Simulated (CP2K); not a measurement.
**Worked example: self-consistent single point of Li3Au (P1, 4 atoms in the cell) in CP2K**

Method: PBEsol, GPW, DZVP-MOLOPT-SR-GTH basis, GTH-PBE potentials (GTH_POTENTIALS) run with CP2K.

The input file:

```
&GLOBAL
  PROJECT calc
  RUN_TYPE ENERGY_FORCE
  PRINT_LEVEL LOW
&END GLOBAL
&FORCE_EVAL
  METHOD Quickstep
  STRESS_TENSOR ANALYTICAL
  &DFT
    BASIS_SET_FILE_NAME BASIS_MOLOPT
    POTENTIAL_FILE_NAME GTH_POTENTIALS
    &QS
      METHOD GPW
      EPS_DEFAULT 1E-10
    &END QS
    &MGRID
      CUTOFF 500
      REL_CUTOFF 40
      NGRIDS 5
    &END MGRID
    &SCF
      SCF_GUESS ATOMIC
      EPS_SCF 1E-6
      MAX_SCF 100
      ADDED_MOS 5
      &DIAGONALIZATION
        ALGORITHM STANDARD
      &END DIAGONALIZATION
      &MIXING
        METHOD BROYDEN_MIXING
        ALPHA 0.2
        NBUFFER 10
        BETA 1.5
      &END MIXING
      &SMEAR ON
        METHOD GAUSSIAN
        SIGMA [eV] 0.1
      &END SMEAR
    &END SCF
    &KPOINTS
      SCHEME MACDONALD 7 7 8 0 0 0.0625
    &END KPOINTS
    &XC
      &XC_FUNCTIONAL
        &PBE
          PARAMETRIZATION PBESOL
        &END PBE
      &END XC_FUNCTIONAL
    &END XC
    &PRINT
      &MO
        EIGENVALUES T
        OCCUPATION_NUMBERS T
        NDIGITS 8
        FILENAME mo
        &EACH
          QS_SCF 0
        &END EACH
        ADD_LAST NUMERIC
      &END MO
      &MULLIKEN OFF
      &END MULLIKEN
    &END PRINT
  &END DFT
  &SUBSYS
    &CELL
      ABC 4.76003000 4.76003102 4.76003061
      ALPHA_BETA_GAMMA 129.61789412 129.61789398 74.01837339
      PERIODIC XYZ
    &END CELL
    &COORD
      SCALED
      Li       0.74564600     0.25446400     0.48761200
      Li       0.25162500     0.74332500     0.51199500
      Li       0.51140100     0.48652700    -0.00891300
      Au      -0.00867200     0.01568400     0.00930600
    &END COORD
    &KIND Li
      BASIS_SET DZVP-MOLOPT-SR-GTH-q3
      POTENTIAL GTH-PBE-q3
    &END KIND
    &KIND Au
      BASIS_SET DZVP-MOLOPT-SR-GTH-q11
      POTENTIAL GTH-PBE-q11
    &END KIND
  &END SUBSYS
  &PRINT
    &FORCES ON
    &END FORCES
    &STRESS_TENSOR ON
    &END STRESS_TENSOR
  &END PRINT
&END FORCE_EVAL
```

Output (repeated stretches shortened):

```
 GLOBAL| Method name                                                        CP2K
 GLOBAL| Project name                                                       calc
 GLOBAL| Run type                                                   ENERGY_FORCE

 TOTAL NUMBERS AND MAXIMUM NUMBERS

  Total number of            - Atomic kinds:                                   2
                             - Atoms:                                          4
                             - Shell sets:                                     4
                             - Shells:                                        19
                             - Primitive Cartesian functions:                 20
                             - Cartesian basis functions:                     48
                             - Spherical basis functions:                     43

  Maximum angular momentum of- Orbital basis functions:                        3
                             - Local part of the GTH pseudopotential:          6
                             - Non-local part of the GTH pseudopotential:      4

 SCF PARAMETERS         Density guess:                                    ATOMIC
                        max_scf:                                             100
                        max_diis:                                              4
                        eps_scf:                                        1.00E-06
                        eps_diis:                                       1.00E-01
                        eps_eigval:                                     1.00E-05
                        level_shift [a.u.]:                             0.000000
                        added MOs                                         5    0
                        Mixing method:                            BROYDEN_MIXING
                                                charge density mixing in g-space
                        Smear method:                                   GAUSSIAN
                        Smearing width (sigma) [a.u.]:                  3.67E-03
                        Accuracy threshold:                             1.00E-10
                        No outer SCF

 Extrapolation method: initial_guess

 Number of electrons:                                                         20
 Number of occupied orbitals:                                                 10
 Number of molecular orbitals:                                                15

 Number of orbital functions:                                                 43
 Number of independent orbital functions:                                     43

 SCF WAVEFUNCTION OPTIMIZATION

  Step     Update method      Time    Convergence         Total energy    Change
     1 NoMix/Diag. 0.20E+00      -     0.43088716       -55.6851756371 -5.57E+01
     2 Broy./Diag. 0.20E+00      -     0.08073800       -57.4805136820 -1.80E+00
     3 Broy./Diag. 0.20E+00      -     0.14931521       -56.5759840345  9.05E-01
     4 Broy./Diag. 0.20E+00      -     0.02760462       -55.6083587403  9.68E-01
     5 Broy./Diag. 0.20E+00      -     0.00872906       -55.4126447713  1.96E-01
     6 Broy./Diag. 0.20E+00      -     0.00545407       -55.4079193925  4.73E-03
     7 Broy./Diag. 0.20E+00      -     0.00385091       -55.4538728296 -4.60E-02
   [... 5 lines left out ...]
    13 Broy./Diag. 0.20E+00      -     0.00003528       -55.4941367037  7.65E-04
    14 Broy./Diag. 0.20E+00      -     0.00003428       -55.4939305611  2.06E-04
    15 Broy./Diag. 0.20E+00      -     0.00000389       -55.4938701526  6.04E-05
    16 Broy./Diag. 0.20E+00      -     0.00001051       -55.4938806989 -1.05E-05
    17 Broy./Diag. 0.20E+00      -     0.00000032       -55.4938818015 -1.10E-06

  *** SCF run converged in    17 steps ***

  Electronic density on regular grids:        -19.9999999989        0.0000000011
  Core density on regular grids:               19.9999999965       -0.0000000035
  Total charge density on r-space grids:       -0.0000000024
  Total charge density g-space grids:          -0.0000000024

  Overlap energy of the core charge distribution:               0.00000000002101
  Self energy of the core charge distribution:                -76.89473709666773
  Core Hamiltonian energy:                                     19.20383404123511
  Hartree energy:                                              12.74612199513301
  Exchange-correlation energy:                                -10.54886930556743
  Smearing free energy correction:                             -0.00023143517591
  Fermi energy:                                                 0.13093310749349

  Total energy:                                               -55.49388180147422
  Total energy (extrapolated to sigma->0):                    -55.49376608388626

 ENERGY| Total FORCE_EVAL ( QS ) energy [hartree]            -55.493878516677320

 FORCES| Atomic forces [hartree/bohr]
 FORCES|   Atom     x               y               z               |f|
 FORCES|      1 -7.36580850E-04 -2.36669294E-03  3.28999441E-03   4.11920502E-03
 FORCES|      2  1.30641965E-03  4.17777424E-03 -2.32750865E-03   4.95760289E-03
 FORCES|      3 -3.52449548E-03  1.96584580E-03  1.10964344E-03   4.18544223E-03
 FORCES|      4  2.95386295E-03 -3.77599769E-03 -2.07245897E-03   5.22288723E-03
 FORCES| Sum    -7.93728733E-07  9.29411386E-07 -3.29761570E-07
 FORCES| Total atomic force                                       1.26592003E-06

 STRESS| Analytical stress tensor [bar]
 STRESS|                        x                   y                   z
 STRESS|      x       -2.43085890559E+03  -4.30464406004E+03  -1.51823993568E+03
 STRESS|      y       -4.30464406004E+03   1.39621198621E+03  -2.19039759138E+03
 STRESS|      z       -1.51823993568E+03  -2.19039759138E+03   2.83240063485E+03
 STRESS| 1/3 Trace                                             5.99251238491E+02
```

The run converged in 17 iterations.

The starting cell comes from a database of computed structures (which also holds hypothetical and non-ambient phases and stackings), without a prior relaxation at this level. Its atoms were displaced at random from the sites of space group no. 139. Values carry the incompleteness of an atom-centred basis. The potentials were made for another functional than the one used.

Cost on one core of a shared machine: roughly 2 min.
